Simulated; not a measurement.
**By hand: reaction energy**

We look at the reaction energy. Reaction: Pr2SO6 (C2/c) + 4 H2 (gas) → Pr2SO2 (P-3m1) + 4 H2O (gas). A negative value means that the right-hand side lies lower.

Pr2SO2 (P-3m1), 5 atoms in the cell; this is a cell whose start was taken from, or built on, an entry of a structure database, and that this text hasn't matched to a measured one; metallic (partly filled levels) with PBE; spin state with PBE: parallel moments, net moment 4.0 μB a cell. Conventional cell: a = b = 3.9605 Å, c = 6.8119 Å, α = β = 90.00°, γ = 120.00°.

Pr2SO6 (C2/c), 18 atoms in the cell; this is a cell whose start was taken from, or built on, an entry of a structure database, and that this text hasn't matched to a measured one; spin state with PBE: parallel moments, net moment 8.0 μB a cell. Conventional cell: a = 14.190 Å, b = 4.270 Å, c = 8.324 Å, α = 90.00°, β = 107.27°, γ = 90.00°.

The program with PAW potentials; structures come from PBE relaxations, nuclei static, no net charge. The program runs with its default PAW set. Other levels take these structures. The lattices are those relaxed with PBE, so at other levels the solids can be strained. Larger cells are relaxed on a coarser mesh till forces fall under 0.03 eV/Å, which some starts already meet. The PAW files were made for PBE and serve at the other functionals too. Space groups of crystals are read within 0.01 Å. Spin-orbit coupling is left out. Runs with 4f elements can settle in higher electronic states, so these values are less sure. Spin states are those reached from the starting moments, not proven ground states. Where moments are parallel, another order may lie lower.

Total energies of the cells in eV, at zero smearing width. They compare only within one column; the weights balance every element.

| cell | atoms | weight | PBEsol |
|---|---|---|---|
| Pr2SO2 (P-3m1) | 5 | +2 | -15699.79384 |
| Pr2SO6 (C2/c) | 18 | −1 | -35883.45218 |
| H2O (gas) | 3 | +8 | -592.13597 |
| H2 (gas) | 2 | −8 | -31.21752 |

PBEsol: 2 × (-15699.79384) − (-35883.45218) + 8 × (-592.13597) − 8 × (-31.21752) = -3.483 eV; dividing by 2 gives -1.74 eV.

What follows from the PBEsol value: Per mole of the reaction as written, -1.742 eV × 96.485 = -168.1 kJ.
